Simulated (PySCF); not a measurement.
Mg(GeH3)(OSiH3) (GeH₆MgOSi), SMILES [SiH3][O][Mg][GeH3].

Geometry optimised at B3LYP-D3(BJ)/def2-SVP. The structure was generated by enumeration; whether it is a known compound was not checked. The values are those of a single conformer.

All values below come from PBE/def2-TZVP (PySCF).

The molecule is in vacuum.

The total energy is -2644.84794 hartree and the point group comes out as C3. The highest occupied level is -6.54 eV and the lowest empty level is -2.03 eV. The orbital gap comes out as 4.51 eV and the dipole moment is 1.24 D. The quadrupole, principal values (traceless, Buckingham form, about the centre of nuclear charge) is -17.27, 8.64, 8.64 D·Å and the mean static polarisability is 97.9 bohr³ (14.50 Å³). The polarisability, principal values is 82.7, 82.7, 128.1 bohr³.
